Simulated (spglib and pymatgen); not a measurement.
## La2PI2 in P-3m1

Space group P-3m1 (No. 164); a = b = 4.3406 Å, c = 11.0718 Å, α = β = 90.00°, γ = 120.00°

```csv
atom,site,symmetry,x,y,z
La,2d,3m.,0.6667,0.3333,0.1454
P,1a,-3m.,0.0000,0.0000,0.0000
I,2d,3m.,0.3333,0.6667,0.3384
```

Task: List all atoms of the conventional cell.

Result: 5 atoms, in fractional coordinates:

| atom | x | y | z |
|---|---|---|---|
| La | 0.3333 | 0.6667 | 0.8546 |
| La | 0.6667 | 0.3333 | 0.1454 |
| P | 0.0000 | 0.0000 | 0.0000 |
| I | 0.3333 | 0.6667 | 0.3384 |
| I | 0.6667 | 0.3333 | 0.6616 |

The structure is the DFT-relaxed one (GGA, GGA+U or r2SCAN) of Materials Project entry mp-571647. Analysis: spglib and pymatgen, 0.01 Å.
